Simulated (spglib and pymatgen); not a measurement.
Consider the following.

```
CELL_PARAMETERS angstrom
      6.33852     0.00000     0.00000
     -0.10222     8.97284     0.00000
     -0.24094    -0.13068    10.35043
ATOMIC_POSITIONS crystal
  K  0.20560 0.93310 0.86850
  K  0.79440 0.06690 0.13150
  K  0.70210 0.93020 0.62920
  K  0.29790 0.06980 0.37080
  Cu 0.57210 0.34710 0.54470
  Cu 0.42790 0.65290 0.45530
  Cu 0.98510 0.74830 0.35570
  Cu 0.01490 0.25170 0.64430
  Cu 0.06720 0.35690 0.96120
  Cu 0.93280 0.64310 0.03880
  Cu 0.50090 0.59740 0.83490
  Cu 0.49910 0.40260 0.16510
  As 0.46780 0.68490 0.15310
  As 0.53220 0.31510 0.84690
  As 0.98200 0.45180 0.35520
  As 0.01800 0.54820 0.64480
  S  0.85430 0.19460 0.83470
  S  0.14570 0.80540 0.16530
  S  0.36490 0.19590 0.67110
  S  0.63510 0.80410 0.32890
  S  0.13890 0.58210 0.85650
  S  0.86110 0.41790 0.14350
  S  0.84950 0.22920 0.44410
  S  0.15050 0.77080 0.55590
  S  0.36350 0.22470 0.02620
  S  0.63650 0.77530 0.97380
  S  0.34630 0.41980 0.36060
  S  0.65370 0.58020 0.63940
```

Question: What is the symmetry of this crystal? Give space group, standard cell and sites.

Answer: Triclinic, point group -1, Pearson symbol aP28; the primitive cell holds 28 atoms. Sites, in one of the equivalent choices of origin:

Space group P-1 (No. 2); a = 6.339 Å, b = 8.973 Å, c = 10.354 Å, α = 90.71°, β = 91.33°, γ = 90.65°

```json
[
 {"atom": "K", "site": "2i", "symmetry": "1", "x": "0.7944", "y": "0.0669", "z": "0.1315"},
 {"atom": "K", "site": "2i", "symmetry": "1", "x": "0.2979", "y": "0.0698", "z": "0.3708"},
 {"atom": "Cu", "site": "2i", "symmetry": "1", "x": "0.5721", "y": "0.3471", "z": "0.5447"},
 {"atom": "Cu", "site": "2i", "symmetry": "1", "x": "0.0149", "y": "0.2517", "z": "0.6443"},
 {"atom": "Cu", "site": "2i", "symmetry": "1", "x": "0.0672", "y": "0.3569", "z": "0.9612"},
 {"atom": "Cu", "site": "2i", "symmetry": "1", "x": "0.4991", "y": "0.4026", "z": "0.1651"},
 {"atom": "As", "site": "2i", "symmetry": "1", "x": "0.4678", "y": "0.6849", "z": "0.1531"},
 {"atom": "As", "site": "2i", "symmetry": "1", "x": "0.0180", "y": "0.5482", "z": "0.6448"},
 {"atom": "S", "site": "2i", "symmetry": "1", "x": "0.1457", "y": "0.8054", "z": "0.1653"},
 {"atom": "S", "site": "2i", "symmetry": "1", "x": "0.3649", "y": "0.1959", "z": "0.6711"},
 {"atom": "S", "site": "2i", "symmetry": "1", "x": "0.8611", "y": "0.4179", "z": "0.1435"},
 {"atom": "S", "site": "2i", "symmetry": "1", "x": "0.1505", "y": "0.7708", "z": "0.5559"},
 {"atom": "S", "site": "2i", "symmetry": "1", "x": "0.3635", "y": "0.2247", "z": "0.0262"},
 {"atom": "S", "site": "2i", "symmetry": "1", "x": "0.3463", "y": "0.4198", "z": "0.3606"}
]
```

Coordinates from mp-554421 of the Materials Project (computed, not measured). Worked out with spglib and pymatgen to 0.01 Å.
